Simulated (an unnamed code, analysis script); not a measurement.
# Calculated records

```json
{"subject": "Pt: how near to magnetism", "lattice_ang": [[0.0, 1.9609, 1.9609], [1.9609, 0.0, 1.9609], [1.9609, 1.9609, 0.0]], "atoms": [["Pt", 0.0, 0.0, 0.0]], "method": "PBE, PAW set soft_1; collinear runs at fixed total moment and in a field on the spins (and 4 further levels or steps)", "program": "unnamed code and analysis script 1", "settings_of_one_run": "cutoff 420 eV, 17×17×17 k-mesh, Fermi-Dirac occupations, smearing width 0.05 eV", "notes": "In doubt: the program’s search for lower states was switched off, so a lower magnetic state than those reached may exist.", "results": {"state_of_the_free_run": "non-magnetic", "net_moment_of_the_free_run": "0 μB", "energy_of_the_free_run_from_the_state_without_spin": "0 meV a cell", "lowest_of_the_fixed_moments_tried": "M = 0 μB, 0 meV", "dm_db_between_0_and_300_t": "0.360 μB a cell per 1000 T"}}
```

Wall times in the study that this comes from, which may hold more runs than are used here (unnamed code, SCF, Pt, 1 atom, cutoff 420 eV), on shared hosts:

| level | k-mesh | hardware | runs | wall time |
| --- | --- | --- | --- | --- |
| PBE, spin-polarised | 14×14×14 | 2 threads of Arm Neoverse V2 | 1 | 2.2 s |
| PBE, spin-polarised | 17×17×17 | 2 threads of Arm Neoverse V2 | 1 | 2.6 s |
| PBE | 17×17×17 | 1 thread of Arm Neoverse V2 | 2 | 1.3 s each |
| PBE, spin-polarised | 17×17×17 | 1 thread of Arm Neoverse V2 | 13 | 2.8 to 5.4 s each |

[Logs and program files are shortened in this print: banners, set-up blocks, solver, clock and traceback lines can be left out without a mark of their own.]

[Logs are printed without paths, hosts, clocks, repeated set-up lines and the standing remarks that a program may print on its own settings, such as how far it seeks lower states.]

[Hosts, paths, dates, database ids (printed as entryN), source tags and the programs' standing remarks are cut or masked in the printed files.]
